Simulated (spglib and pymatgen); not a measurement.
Simulated powder pattern, Cu Kα1, λ = 1.54056 Å (kinematic, ideal powder, no thermal factors, no anomalous dispersion; the 14 strongest lines at most, above 1 %, up to 2θ = 90°):

| 2θ (°) | I/Imax (%) |
|---|---|
| 19.83 | 73 |
| 20.47 | 20 |
| 21.01 | 75 |
| 23.92 | 88 |
| 29.23 | 55 |
| 33.07 | 100 |
| 33.97 | 35 |
| 36.50 | 28 |
| 39.68 | 42 |
| 46.36 | 20 |
| 47.69 | 20 |
| 56.64 | 21 |
| 62.82 | 27 |
| 65.73 | 23 |

To which candidate does the pattern belong?
(A) Al2GeH2O6, C2/c (No. 15), a = 5.4102 Å, b = 8.4484 Å, c = 9.0618 Å, α = γ = 90.00°, β = 102.93°
(B) AlH6IO4, C2/c (No. 15), a = 9.6145 Å, b = 14.0548 Å, c = 5.2701 Å, α = γ = 90.00°, β = 123.24°
(C) AlH6ClO4, C2/c (No. 15), a = 8.7733 Å, b = 13.5063 Å, c = 5.2239 Å, α = γ = 90.00°, β = 124.14°
(D) AlH4(SeO4)2, P2₁/c (No. 14), a = 7.4086 Å, b = 6.6403 Å, c = 8.9220 Å, α = γ = 90.00°, β = 125.97°

A, Al2GeH2O6, C2/c (No. 15), a = 5.4102 Å, b = 8.4484 Å, c = 9.0618 Å, α = γ = 90.00°, β = 102.93°

Other candidates: AlH4(SeO4)2, DFT-relaxed, Materials Project mp-699431; AlH6IO4, DFT-relaxed, Materials Project mp-1191939; AlH6ClO4, DFT-relaxed, Materials Project mp-1190676.

The structure is the DFT-relaxed one (GGA, GGA+U or r2SCAN) of Materials Project entry mp-643346. Analysis: spglib and pymatgen, 0.01 Å.
